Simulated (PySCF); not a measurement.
Gas-phase reaction: 4 HI + 2 Si = SiHI₃ + SiH₃I

Method: PySCF energies plus ideal-gas RRHO corrections (1 bar). 'Table' is the NASA 1993 thermochemical table (part measured, part estimated). † marks an energy on the PBE0/def2-TZVP geometry and frequencies; other levels use their own. CCSD(T) freezes the core. Open shells (unrestricted): Si (multiplicity 3, electronic degeneracy 9); the rest are closed-shell singlets. Spin-orbit splitting is ignored; it lowers the true energy and changes the entropy of Si. I: scalar-relativistic def2 core potential, no spin-orbit coupling. CCSD(T) isn't extrapolated to the basis-set limit; its ΔH°(298 K) is -969.3 kJ in def2-SVP and -1049.9 kJ in def2-TZVPP. The harmonic model lacks anharmonicity and excited electronic states, which grow with temperature; levels with a mode under 35 cm⁻¹ are left out. Soft modes under 120 cm⁻¹ make the harmonic entropy rough for SiHI₃. The table's entry may be an old estimate for SiHI₃, SiH₃I (not checked at source).

```csv
level,"ΔH°(298 K), kJ",minus table,"ΔG°(1800 K), kJ"
table,-1082.0,-,-157.9
CCSD(T)/def2-TZVPP†,-1049.9,32.1,-129.8
M06-2X/def2-TZVP†,-1137.3,-55.3,-217.2
PBE/def2-SVP,-1077.1,4.9,-163.6
PBE/def2-TZVP†,-1093.3,-11.3,-173.2
PBE0/def2-QZVP†,-1103.7,-21.7,-183.6
PBE0/def2-SVP†,-1081.7,0.3,-161.6
LDA/def2-TZVP†,-1229.1,-147.1,-309.1
ωB97M-V/def2-TZVP†,-1116.1,-34.1,-196.0
```
